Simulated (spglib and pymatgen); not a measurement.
This cell was written in a non-standard basis with a shifted origin.

```yaml
crystal:
  lattice:
    - [0.00000, -3.96300, 3.96300]
    - [-3.96300, -3.96300, 0.00000]
    - [0.00000, -3.96300, 0.00000]
  atoms:
    - { symbol: Hg, position: [0.52071, 0.39600, 0.85742] }
    - { symbol: Sr, position: [0.02071, 0.89600, 0.35742] }
```

Task: Find the space group, the conventional cell and the occupied Wyckoff positions.

Result: Cubic, point group m-3m, Pearson symbol cP2, CsCl type structure; the primitive cell holds 2 atoms. Sites, in one of the equivalent choices of origin:

Space group Pm-3m (No. 221); a = 3.963 Å, b = 3.963 Å, c = 3.963 Å, α = 90.00°, β = 90.00°, γ = 90.00°

| atom | site | symmetry | x | y | z |
|---|---|---|---|---|---|
| Sr | 1b | m-3m | 0.5000 | 0.5000 | 0.5000 |
| Hg | 1a | m-3m | 0.0000 | 0.0000 | 0.0000 |

The structure is the DFT-relaxed one (GGA, GGA+U or r2SCAN) of Materials Project entry mp-542. (spglib and pymatgen; tolerance 0.01 Å.)
